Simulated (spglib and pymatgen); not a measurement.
# Ba3Tb2WO9 in P-1

Space group P-1 (No. 2); a = 6.118 Å, b = 8.667 Å, c = 10.581 Å, α = 65.90°, β = 73.23°, γ = 89.72°

| atom | site | symmetry | x | y | z |
|---|---|---|---|---|---|
| Ba | 2i | 1 | 0.1614 | 0.4082 | 0.1748 |
| Ba | 2i | 1 | 0.1586 | 0.9220 | 0.1732 |
| Ba | 2i | 1 | 0.5115 | 0.2442 | 0.5002 |
| Tb | 2i | 1 | 0.6669 | 0.1690 | 0.1621 |
| Tb | 1g | -1 | 0.0000 | 0.5000 | 0.5000 |
| Tb | 1b | -1 | 0.0000 | 0.0000 | 0.5000 |
| W | 2i | 1 | 0.6631 | 0.6663 | 0.1689 |
| O | 2i | 1 | 0.7895 | 0.0412 | 0.3454 |
| O | 2i | 1 | 0.1604 | 0.3750 | 0.6926 |
| O | 2i | 1 | 0.4732 | 0.7075 | 0.0402 |
| O | 2i | 1 | 0.0490 | 0.2558 | 0.9962 |
| O | 2i | 1 | 0.3760 | 0.5828 | 0.3359 |
| O | 2i | 1 | 0.3126 | 0.1012 | 0.2963 |
| O | 2i | 1 | 0.6854 | 0.4328 | 0.1794 |
| O | 2i | 1 | 0.0358 | 0.7332 | 0.5263 |
| O | 2i | 1 | 0.3475 | 0.0951 | 0.8559 |

Problem. Generate every atomic position in the conventional cell.

Solution. 30 atoms, in fractional coordinates:

| atom | x | y | z |
|---|---|---|---|
| Ba | 0.1614 | 0.4082 | 0.1748 |
| Ba | 0.8386 | 0.5918 | 0.8252 |
| Ba | 0.1586 | 0.9220 | 0.1732 |
| Ba | 0.8414 | 0.0780 | 0.8268 |
| Ba | 0.4885 | 0.7558 | 0.4998 |
| Ba | 0.5115 | 0.2442 | 0.5002 |
| Tb | 0.3331 | 0.8310 | 0.8379 |
| Tb | 0.6669 | 0.1690 | 0.1621 |
| Tb | 0.0000 | 0.5000 | 0.5000 |
| Tb | 0.0000 | 0.0000 | 0.5000 |
| W | 0.3369 | 0.3337 | 0.8311 |
| W | 0.6631 | 0.6663 | 0.1689 |
| O | 0.2105 | 0.9588 | 0.6546 |
| O | 0.7895 | 0.0412 | 0.3454 |
| O | 0.1604 | 0.3750 | 0.6926 |
| O | 0.8396 | 0.6250 | 0.3074 |
| O | 0.4732 | 0.7075 | 0.0402 |
| O | 0.5268 | 0.2925 | 0.9598 |
| O | 0.0490 | 0.2558 | 0.9962 |
| O | 0.9510 | 0.7442 | 0.0038 |
| O | 0.3760 | 0.5828 | 0.3359 |
| O | 0.6240 | 0.4172 | 0.6641 |
| O | 0.3126 | 0.1012 | 0.2963 |
| O | 0.6874 | 0.8988 | 0.7037 |
| O | 0.3146 | 0.5672 | 0.8206 |
| O | 0.6854 | 0.4328 | 0.1794 |
| O | 0.0358 | 0.7332 | 0.5263 |
| O | 0.9642 | 0.2668 | 0.4737 |
| O | 0.3475 | 0.0951 | 0.8559 |
| O | 0.6525 | 0.9049 | 0.1441 |

Coordinates from mp-1228418 of the Materials Project (computed, not measured). By spglib and pymatgen, symprec 0.01 Å.
